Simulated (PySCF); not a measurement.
Gas-phase reaction: 4 GaNH₂ + O₂ → 2 Ga₂O + 2 H₂ + 2 N₂H₂

Computed with PySCF and rigid-rotor harmonic-oscillator thermochemistry at 1 bar. † marks an energy on the PBE0/def2-TZVP geometry and frequencies; other levels use their own. Open shells (unrestricted): O₂ (multiplicity 3); the rest are closed-shell singlets. B3LYP is the form with VWN-RPA correlation. Ga: all electrons, no relativistic terms. GaNH₂: computed as isolated molecules; such fragments, hydroxides, amides, oligomers or adducts are transient or little studied in the gas.

| level | ΔH°(298 K), kJ |
|---|---|
| B3LYP/def2-TZVP† | [?] |
| BLYP/def2-TZVP† | -178 |
| PBE0/def2-TZVP | -104 |
| ωB97M-V/def2-TZVP† | -152 |
| ωB97X-V/def2-TZVP† | [?] |

Q: Fill in the missing entries.

A: 
- B3LYP/def2-TZVP†, ΔH°(298 K), kJ: -151
- ωB97X-V/def2-TZVP†, ΔH°(298 K), kJ: -140
